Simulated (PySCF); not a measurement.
Ligands exchanged one at a time, Ge Br-OCH3. All species are isolated molecules in the gas phase. One relaxed conformer stands for each flexible species; it need not be the lowest. Strings in code marks are SMILES.

Method: PBE0-D3(BJ)/def2-TZVP // PBE0-D3(BJ)/def2-SVP (PySCF). Delta-SCF ions had no search for a lower state. Excitations are Tamm–Dancoff values on a coarser integration grid. The basis has no diffuse functions, so Rydberg states are missing or too high.

```json
[
 {"species": "0 of 4 Br replaced by OCH3 (`[Br][Ge]([Br])([Br])[Br]`)", "S1 excitation (TDA) (eV)": "?", "vertical ionisation energy (Delta-SCF) (eV)": "10.56", "brightest of the four lowest singlets (TDA) (eV)": "5.30"},
 {"species": "1 of 4 Br replaced by OCH3 (`C[O][Ge]([Br])([Br])[Br]` (C–O–Ge–Br torsion 60°))", "S1 excitation (TDA) (eV)": "5.06", "vertical ionisation energy (Delta-SCF) (eV)": "?", "brightest of the four lowest singlets (TDA) (eV)": "–"},
 {"species": "2 of 4 Br replaced by OCH3 (`C[O][Ge]([Br])([Br])[O]C` (C–O–Ge–Br torsion -179°, Br–Ge–O–C torsion 63°))", "S1 excitation (TDA) (eV)": "5.61", "vertical ionisation energy (Delta-SCF) (eV)": "10.20", "brightest of the four lowest singlets (TDA) (eV)": "6.05"},
 {"species": "3 of 4 Br replaced by OCH3 (`C[O][Ge]([Br])([O]C)[O]C`)", "S1 excitation (TDA) (eV)": "6.34", "vertical ionisation energy (Delta-SCF) (eV)": "10.06", "brightest of the four lowest singlets (TDA) (eV)": "?"},
 {"species": "4 of 4 Br replaced by OCH3 (`C[O][Ge]([O]C)([O]C)[O]C`)", "S1 excitation (TDA) (eV)": "6.89", "vertical ionisation energy (Delta-SCF) (eV)": "9.73", "brightest of the four lowest singlets (TDA) (eV)": "–"}
]
```

Q: Some entries are withheld; supply them.

A: 
- 0 of 4 Br replaced by OCH3 (`[Br][Ge]([Br])([Br])[Br]`), S1 excitation (TDA) (eV): 4.65
- 1 of 4 Br replaced by OCH3 (`C[O][Ge]([Br])([Br])[Br]` (C–O–Ge–Br torsion 60°)), vertical ionisation energy (Delta-SCF) (eV): 10.37
- 3 of 4 Br replaced by OCH3 (`C[O][Ge]([Br])([O]C)[O]C`), brightest of the four lowest singlets (TDA) (eV): 6.68
